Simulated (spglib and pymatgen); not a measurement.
The cell below is in an arbitrary setting: basis, origin, orientation and order of atoms are not standard.

```yaml
crystal:
  lattice:
    - [3.24487, 2.53717, -3.52269]
    - [-5.21898, -0.14127, -0.92009]
    - [2.30859, 4.52588, 1.48280]
  atoms:
    - { symbol: F, position: [0.11307, 0.47169, 0.00251] }
    - { symbol: F, position: [0.13201, 0.06381, 0.16781] }
    - { symbol: F, position: [0.63201, 0.99017, 0.66781] }
    - { symbol: F, position: [0.61307, 0.39805, 0.50251] }
    - { symbol: F, position: [0.62254, 0.57664, 0.08516] }
    - { symbol: F, position: [0.12254, 0.88522, 0.58516] }
    - { symbol: Fe, position: [0.37254, 0.23093, 0.83516] }
    - { symbol: Fe, position: [0.87254, 0.73093, 0.33516] }
```

Task: Reduce this cell to its standard setting and name the space group.

Result: Monoclinic, point group 2/m, Pearson symbol mS16; the primitive cell holds 8 atoms. Sites, in one of the equivalent choices of origin:

Space group C2/c (No. 15); a = 9.162 Å, b = 5.301 Å, c = 5.467 Å, α = 90.00°, β = 124.71°, γ = 90.00°

| atom | site | symmetry | x | y | z |
|---|---|---|---|---|---|
| Fe | 4d | -1 | 0.2500 | 0.2500 | 0.5000 |
| F | 8f | 1 | 0.2961 | 0.0368 | 0.2595 |
| F | 4e | 2 | 0.0000 | 0.1543 | 0.2500 |

Structure: Materials Project mp-1181783, relaxed with DFT. By spglib and pymatgen, symprec 0.01 Å.
